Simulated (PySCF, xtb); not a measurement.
C₂H₉NOSi₂, SMILES N[Si@H]1OCC[SiH2]1. One conformer was computed; it need not be the lowest.

Harmonic wavenumbers (cm⁻¹) from GFN2-xTB (xtb 6.7.1) at its own minimum, in rising order: 84, 115, 149, 191, 238, 314, 398, 460, 489, 507, 548, 587, 644, 679, 698, 732, 784, 789, 832, 913, 958, 993, 1086, 1164, 1196, 1277, 1337, 1475, 1501, 1529, 2197, 2209, 2218, 2881, 2929, 2973, 3003, 3474, 3508.

Problem. What does PBE0-D3(BJ)/def2-SVP (PySCF) give at its own minimum? (The exact figures need the calculation; the answer reports its results.)

Solution. 69, 146, 192, 263, 286, 332, 389, 427, 447, 525, 590, 661, 681, 699, 739, 794, 856, 888, 922, 941, 951, 984, 1129, 1190, 1204, 1293, 1384, 1413, 1503, 1544, 2214, 2228, 2237, 3013, 3066, 3093, 3141, 3612, 3713. Paired by order, the mean absolute difference is 53 cm⁻¹ and the zero-point energies are 68.7 and 71.1 kcal/mol.
